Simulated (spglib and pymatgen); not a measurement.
**Nd3(Al3Ru)4: one structure**

Space group P6₃/mmc (No. 194); a = b = 8.849 Å, c = 9.642 Å, α = β = 90.00°, γ = 120.00°

```csv
atom,site,symmetry,x,y,z
Nd,6h,mm2,0.1930,0.3860,0.2500
Al,4f,3m.,0.3333,0.6667,0.0028
Al,12k,.m.,0.3249,0.1625,0.0753
Al,6h,mm2,0.5626,0.1251,0.2500
Al,2b,-6m2,0.0000,0.0000,0.2500
Ru,6g,.2/m.,0.5000,0.5000,0.5000
Ru,2a,-3m.,0.0000,0.0000,0.0000
```

Primitive lattice vectors (Å):
```
 8.8493   0.0000   0.0000
-4.4247   7.6638   0.0000
 0.0000   0.0000   9.6418
```

Problem. Compute the reciprocal basis b1, b2, b3 (a_i·b_j = 2π δ_ij).

Solution. rows in 1/Å:
```
0.7100  0.4099  0.0000
0.0000  0.8199  0.0000
0.0000  0.0000  0.6517
```

Zone volume 0.3793 Å⁻³.

Problem. How many irreducible k-points remain of a Γ-centred 4×4×4 mesh, with time reversal?

Solution. 12 of 64.

Coordinates from mp-1209944 of the Materials Project (computed, not measured). By spglib and pymatgen, symprec 0.01 Å.
